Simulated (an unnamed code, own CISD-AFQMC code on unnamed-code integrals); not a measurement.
HClGe, SMILES `[Cl][GeH]` (lower singlet) (charge 0, multiplicity 1). This singlet lies 1.70 eV below the relaxed triplet at the level composite: frozen-core CCSD(T) with HF/cc-pVQZ and the correlation energy extrapolated as X^-3 from cc-pVTZ and cc-pVQZ, plus CCSDT(Q) minus CCSD(T) in cc-pVDZ // B3LYP-D3(BJ)/def2-TZVP (unnamed code).

Z-matrix (Å, degrees):
```
Ge
H 1 1.6054
Cl 1 2.2072 2 93.98
```
Charge 0, multiplicity 1.

Frozen-core correlation energies in cc-pVDZ at a geometry from B3LYP-D3(BJ)/def2-TZVP, on an HF energy of -2535.43571 Ha (<S^2> = 0.00, restricted and unstable towards unrestricted orbitals). Wave-function levels are from the unnamed code, the walk from an own CISD-AFQMC code on the unnamed code integrals (time step 0.005/Ha, trial state from CCSD amplitudes, largest double 0.07).

```csv
level,correlation energy (mHa)
MP2,-226.8
CCSD,-256.2
CCSD(T),-263.0
CCSDT(Q),-264.2
```

What correlation energy does phaseless AFQMC give, and where does it lie among these levels?

-264.1 ± 0.4 mHa (one standard error). AFQMC minus each level: MP2 -37.3 mHa, CCSD -8.0 mHa, CCSD(T) -1.2 mHa, CCSDT(Q) +0.0 mHa.
